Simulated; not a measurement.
Band structure of a sheet of MnN (4 atoms in the cell).

```xyz
4
Lattice="2.9244 0.0000 0.0000 0.0000 3.4547 0.0000 0.0000 0.0000 16.1370" Properties=species:S:1:pos:R:3 pbc="T T T"
Mn     2.1933     3.0135     9.1370
Mn     0.7311     1.2862     7.0000
N      0.7311     1.7353     8.8997
N      2.1933     0.0079     7.2373
```
Moments meant for the start (each program seeds them in its own way; μB, in the order of the atoms Mn Mn N N): 4.0 4.0 0.0 0.0.

Method: PBE (plane waves, PAW).

Settings: basis.ecutwfc = 420 eV; kpoints.mp_grid.grid = 9 8 1; hamiltonian.xc = pbe; hamiltonian.pseudopotentials = {kind: paw} (the program's default PAW files); magnetization.spin_polarized = true; scf.occupations.method = methfessel_paxton; scf.occupations.width = 0.272 eV; kpoints.band_path.npoints = 16.

The starting cell was generated: these elements placed on a structure prototype, without a prior relaxation; it need not be a known phase or ordering of this composition. Its lattice was rescaled in the plane by a random factor within 2.5 % of one. The magnetic order is the one reached from the typed start; others were not searched systematically. The program warned that, by what it read of turns of the moments, another magnetic order lies lower.

These are the values that this program gave, and no reference: magnetic slabs can end in a higher state.

Levels in eV from the Fermi level, bands 21 to 28 of the first spin channel:
```tsv
point	21	22	23	24	25	26	27	28
Γ	-2.27	-1.19	-0.62	-0.09	0.24	1.02	1.12	1.92
X	-1.42	-1.42	0.41	0.41	0.53	0.53	4.07	4.07
S	-1.82	-1.82	-1.55	-1.55	-0.18	-0.18	4.56	4.56
Y	-1.88	-1.88	0.24	0.24	1.91	1.91	3.24	3.24
```

Bands cross the Fermi level along this path, so the cell is metallic at this level.

The net moment of the cell came out as 7.40 μB.

Keys are those of the program.
